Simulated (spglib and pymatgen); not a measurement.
Simulated powder pattern, Co Kα, λ = 1.79026 Å (kinematic, ideal powder, no thermal factors, no anomalous dispersion; the 14 strongest lines at most, above 1 %, up to 2θ = 90°):

```csv
2θ (°),I/Imax (%)
15.29,100
18.59,16
23.26,68
25.08,14
30.65,80
33.01,76
40.15,34
42.28,14
42.75,23
44.76,13
50.04,10
51.34,22
57.91,14
74.75,12
```

Q: Pick the candidate that matches the pattern.
A) CaZnAsHO5, P2₁2₁2₁ (No. 19), a = 5.9338 Å, b = 7.4890 Å, c = 9.0465 Å, α = β = γ = 90.00°
B) LiZnAsH2O5, Pna2₁ (No. 33), a = 11.0862 Å, b = 8.4660 Å, c = 5.2155 Å, α = β = γ = 90.00°
C) ZnAsHPbO5, P2₁2₁2₁ (No. 19), a = 6.1984 Å, b = 7.8100 Å, c = 9.4758 Å, α = β = γ = 90.00°
D) ZnFe2As2H2O10, P2₁/c (No. 14), a = 6.7520 Å, b = 7.8113 Å, c = 9.9544 Å, α = γ = 90.00°, β = 131.32°

A: B, LiZnAsH2O5, Pna2₁ (No. 33), a = 11.0862 Å, b = 8.4660 Å, c = 5.2155 Å, α = β = γ = 90.00°

Other candidates: ZnFe2As2H2O10, DFT-relaxed, Materials Project mp-766713; ZnAsHPbO5, DFT-relaxed, Materials Project mp-510279; CaZnAsHO5, DFT-relaxed, Materials Project mp-24018.

Structure: Materials Project mp-774651, relaxed with DFT. Worked out with spglib and pymatgen to 0.01 Å.
